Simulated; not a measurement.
The gradient vanishes at this geometry of Al2(mu-Me)2H4 (point group C2v).

```xyz
14

Al     1.2850    -0.0139     0.1623
Al    -1.2885     0.0144     0.1316
C      0.0203     1.6949    -0.1402
H      0.8729     2.2060     0.3468
H     -0.8314     2.2249     0.3276
H      0.0353     1.9661    -1.2039
H      1.8073    -0.0174     1.6681
H      2.2442    -0.0263    -1.1081
C     -0.0170    -1.6953    -0.1355
H     -0.8814    -2.2048     0.3319
H      0.8229    -2.2239     0.3548
H     -0.0060    -1.9698    -1.1984
H     -1.8465     0.0224     1.6245
H     -2.2171     0.0229    -1.1614
```
Charge 0, spin multiplicity 1.

### Question
Is this stationary point a minimum or a saddle point for PBE/def2-TZVP, restricted? Give the evidence from the Hessian.

### Answer
Minimum. Harmonic wavenumbers (cm⁻¹): 103, 171, 180, 275, 336, 361, 414, 419, 453, 468, 472, 494, 534, 594, 668, 698, 709, 712, 730, 739, 1231, 1234, 1393, 1393, 1395, 1400, 1871, 1880, 1883, 1888, 2934, 2934, 2976, 2979, 3062, 3063.
